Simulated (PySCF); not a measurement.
Vertical excitations of a molecule C₃H₇BO₂ from TDA-PBE/def2-SVPD (PySCF), as energy in eV (oscillator strength): 6.51 (0.001), 6.77 (0.023), 7.09 (0.013), 7.32 (0.005), 7.32 (0.028), 7.48 (0.005), 7.61 (0.008), 7.69 (0.056), 7.77 (0.061), 7.84 (0.000). Lowest triplet (TDA): 6.46 eV. The structure is a stationary point at B3LYP-D3(BJ)/def2-SVP. One conformer was computed; it need not be the lowest.

Question: Which molecule gave these data?
A) COB1CCO1
B) C[C@H]1OCB1O
C) CB(O)C(C)=O
D) CB(O)CC=O

Answer: A, COB1CCO1
